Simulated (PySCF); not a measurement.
Gas-phase reaction: InCl₂ + HCl ⇌ InHCl₂ + Cl

Method: PySCF energies plus ideal-gas RRHO corrections (1 bar). † marks an energy on the PBE0/def2-TZVP geometry and frequencies. MP2 and CCSD(T) freeze the core. Open shells (unrestricted): InCl₂ (multiplicity 2), Cl (multiplicity 2, electronic degeneracy 6); the rest are closed-shell singlets. Spin-orbit splitting is ignored; it lowers the true energy and changes the entropy of Cl. In: scalar-relativistic def2 core potential, no spin-orbit coupling. InCl₂, InHCl₂: computed as isolated molecules; such fragments, hydroxides, amides, oligomers or adducts are transient or little studied in the gas. MP2 isn't extrapolated to the basis-set limit; its ΔH°(298 K) is 133.0 kJ in def2-SVP and 150.9 kJ in def2-TZVPP. CCSD(T) isn't extrapolated to the basis-set limit; its ΔH°(298 K) is 125.7 kJ in def2-SVP and 139.2 kJ in def2-TZVPP. The harmonic model lacks anharmonicity and excited electronic states, which grow with temperature; levels with a mode under 35 cm⁻¹ are left out. Soft modes under 120 cm⁻¹ make the harmonic entropy rough for InCl₂, InHCl₂.

| level | ΔE electronic, kJ | ΔH°(298 K), kJ | ΔS°(298 K), J/K | ΔG°(600 K), kJ |
|---|---|---|---|---|
| BLYP/def2-TZVP† | 168 | 165 | -19 | 176 |
| CCSD(T)/def2-SVP† | 128 | 126 | -19 | 137 |
| HF/def2-TZVP† | 101 | 99 | -19 | 110 |
| MP2/def2-SVP† | 135 | 133 | -19 | 144 |
| MP2/def2-TZVPP† | 153 | 151 | -19 | 162 |
| PBE0/def2-SVP† | 154 | 152 | -19 | 163 |
| r2SCAN/def2-TZVP† | 160 | 158 | -19 | 169 |
| ωB97M-V/def2-TZVP† | 148 | 145 | -19 | 156 |
ΔH° is lowest at HF/def2-TZVP† and highest at BLYP/def2-TZVP†. No reference value is set beside these.
